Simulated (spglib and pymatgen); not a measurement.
A powder of Ba2ZnF6 is tetragonal.

Simulated powder pattern, Cu Kα, λ = 1.54184 Å (kinematic, ideal powder, no thermal factors, no anomalous dispersion; the 18 strongest lines at most, above 1 %, up to 2θ = 90°):

```json
[
 {"2θ (°)": "26.80", "I/Imax (%)": "100"},
 {"2θ (°)": "30.09", "I/Imax (%)": "36"},
 {"2θ (°)": "32.89", "I/Imax (%)": "14"},
 {"2θ (°)": "37.44", "I/Imax (%)": "29"},
 {"2θ (°)": "43.07", "I/Imax (%)": "31"},
 {"2θ (°)": "44.40", "I/Imax (%)": "6.5"},
 {"2θ (°)": "45.17", "I/Imax (%)": "23"},
 {"2θ (°)": "51.46", "I/Imax (%)": "33"},
 {"2θ (°)": "55.11", "I/Imax (%)": "11"},
 {"2θ (°)": "55.23", "I/Imax (%)": "12"},
 {"2θ (°)": "62.55", "I/Imax (%)": "9.4"},
 {"2θ (°)": "69.29", "I/Imax (%)": "6.8"},
 {"2θ (°)": "70.96", "I/Imax (%)": "6.4"},
 {"2θ (°)": "72.39", "I/Imax (%)": "9.7"},
 {"2θ (°)": "72.50", "I/Imax (%)": "5.4"},
 {"2θ (°)": "75.22", "I/Imax (%)": "6.1"},
 {"2θ (°)": "80.44", "I/Imax (%)": "8.2"},
 {"2θ (°)": "85.17", "I/Imax (%)": "8.1"}
]
```

Problem. Index the lines and give the lattice centring and cell parameters.

Solution. Centring I, a = 4.2004 Å, b = 4.2004 Å, c = 16.3388 Å, α = 90.00°, β = 90.00°, γ = 90.00°. Lines: 26.80° (103), 30.09° (110), 32.89° (006), 37.44° (114), 43.07° (200), 44.40° (107), 45.17° (116), 51.46° (213), 55.11° (109), 55.23° (206), 62.55° (220), 69.29° (303), 70.96° (310), 72.39° (219), 72.50° (226), 75.22° (314), 80.44° (316), 85.17° (323). The structure behind the pattern has space group I4/mmm (No. 139); the lines alone need not fix it.

Coordinates from mp-7739 of the Materials Project (computed, not measured). Worked out with spglib and pymatgen to 0.01 Å.
